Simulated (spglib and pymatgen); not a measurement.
# Gd2Cl3 in C2/m

Space group C2/m (No. 12); a = 15.513 Å, b = 3.914 Å, c = 10.262 Å, α = 90.00°, β = 118.51°, γ = 90.00°

```json
[
 {"atom": "Gd", "site": "4i", "symmetry": "m", "x": "0.3619", "y": "0.0000", "z": "0.2086"},
 {"atom": "Gd", "site": "4i", "symmetry": "m", "x": "0.0931", "y": "0.0000", "z": "0.4533"},
 {"atom": "Cl", "site": "4i", "symmetry": "m", "x": "0.0461", "y": "0.5000", "z": "0.2366"},
 {"atom": "Cl", "site": "4i", "symmetry": "m", "x": "0.1590", "y": "0.0000", "z": "0.0061"},
 {"atom": "Cl", "site": "4i", "symmetry": "m", "x": "0.2672", "y": "0.0000", "z": "0.3795"}
]
```

Q: Expand the sites to the full conventional cell.

A: 20 atoms, in fractional coordinates:

```json
[
 {"atom": "Gd", "x": "0.1381", "y": "0.5000", "z": "0.7914"},
 {"atom": "Gd", "x": "0.3619", "y": "0.0000", "z": "0.2086"},
 {"atom": "Gd", "x": "0.6381", "y": "0.0000", "z": "0.7914"},
 {"atom": "Gd", "x": "0.8619", "y": "0.5000", "z": "0.2086"},
 {"atom": "Gd", "x": "0.0931", "y": "0.0000", "z": "0.4533"},
 {"atom": "Gd", "x": "0.4069", "y": "0.5000", "z": "0.5467"},
 {"atom": "Gd", "x": "0.5931", "y": "0.5000", "z": "0.4533"},
 {"atom": "Gd", "x": "0.9069", "y": "0.0000", "z": "0.5467"},
 {"atom": "Cl", "x": "0.0461", "y": "0.5000", "z": "0.2366"},
 {"atom": "Cl", "x": "0.4539", "y": "0.0000", "z": "0.7634"},
 {"atom": "Cl", "x": "0.5461", "y": "0.0000", "z": "0.2366"},
 {"atom": "Cl", "x": "0.9539", "y": "0.5000", "z": "0.7634"},
 {"atom": "Cl", "x": "0.1590", "y": "0.0000", "z": "0.0061"},
 {"atom": "Cl", "x": "0.3410", "y": "0.5000", "z": "0.9939"},
 {"atom": "Cl", "x": "0.6590", "y": "0.5000", "z": "0.0061"},
 {"atom": "Cl", "x": "0.8410", "y": "0.0000", "z": "0.9939"},
 {"atom": "Cl", "x": "0.2328", "y": "0.5000", "z": "0.6205"},
 {"atom": "Cl", "x": "0.2672", "y": "0.0000", "z": "0.3795"},
 {"atom": "Cl", "x": "0.7328", "y": "0.0000", "z": "0.6205"},
 {"atom": "Cl", "x": "0.7672", "y": "0.5000", "z": "0.3795"}
]
```

Structure: Materials Project mp-1078829, relaxed with DFT. Analysis: spglib and pymatgen, 0.01 Å.
